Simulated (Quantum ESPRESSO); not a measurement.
```
Cs2KF6Sb
1.0
    0.00000     4.82146     4.82146
    4.82146     0.00000     4.82146
    4.82146     4.82146     0.00000
K Cs Sb F
1 2 1 6
Cartesian
  4.82146   4.82146   4.82146
  7.23219   7.23219   7.23219
  2.41073   2.41073   2.41073
  0.00000   0.00000   0.00000
  2.21469   4.82146   4.82146
  7.42823   4.82146   4.82146
  4.82146   2.21469   4.82146
  4.82146   7.42823   4.82146
  4.82146   4.82146   2.21469
  4.82146   4.82146   7.42823
```
The cell comes from the Materials Project (a computed structure). It is Cs2KSbF6 in Fm-3m; whether this form has been observed was not checked. Stability against distortions was not tested.

A lattice sum over point charges, one formal value an element (Cs +1, K +1, Sb +3, F -1), with no Sternheimer factor, costs far less than a self-consistent run. Taken along the main axis of each site's self-consistent tensor, it gives:

| site | V along that axis, point charges (a.u.) |
|---|---|
| F (atoms 5, 6, 7, 8, 9, 10) | 0.070 |

How do the values of a PBE PAW density (pw.x of a modified build of Quantum ESPRESSO, JTH datasets) with the all-electron reconstruction of Petrilli and co-workers compare?


| site | Vzz, PAW (a.u.) | PAW over point charges |
|---|---|---|
| F | 0.505 | 7.2 |
  Cores are frozen. Against all-electron runs on small test molecules, this scheme's |Vzz| missed by −6 to +4 % (−29 % in KF) on F.
